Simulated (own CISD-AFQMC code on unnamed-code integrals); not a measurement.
Members of the series B-XY, Y = chloro; each row names its spin state. Isolated molecules, 0 K electronic values unless said otherwise. One relaxed conformer stands for each flexible species; it need not be the lowest. Strings in code marks are SMILES.

Quantity: adiabatic spin-state energy, in kcal/mol. The DFT solution of `[BH-]Cl` and `[AlH2][B-]Cl` is unstable or spin-contaminated; the geometry comes from it. HF references are unrestricted for open shells and restricted for singlets. AFQMC values (own CISD-AFQMC code on the program integrals) carry a statistical error of up to ±0.35 kcal/mol (one standard error) and the bias of the phaseless constraint.

A: `[BH-]Cl`: multiplicity 3 minus multiplicity 1
B: `S[B-]Cl`: multiplicity 3 minus multiplicity 1
C: `B[B-]Cl`: multiplicity 3 minus multiplicity 1
D: `Cl[B-]Cl`: multiplicity 3 minus multiplicity 1
E: `[AlH2][B-]Cl`: multiplicity 3 minus multiplicity 1

Q: Rank these by adiabatic spin-state energy (lowest first), as frozen-core phaseless AFQMC with a CISD trial state/aug-cc-pVDZ // B3LYP-D3(BJ)/def2-TZVPD (own CISD-AFQMC code on the program integrals) gives it.

A: E (0.77 kcal/mol), C (9.45 kcal/mol), A (12.4 kcal/mol), B (25.0 kcal/mol), D (29.0 kcal/mol)
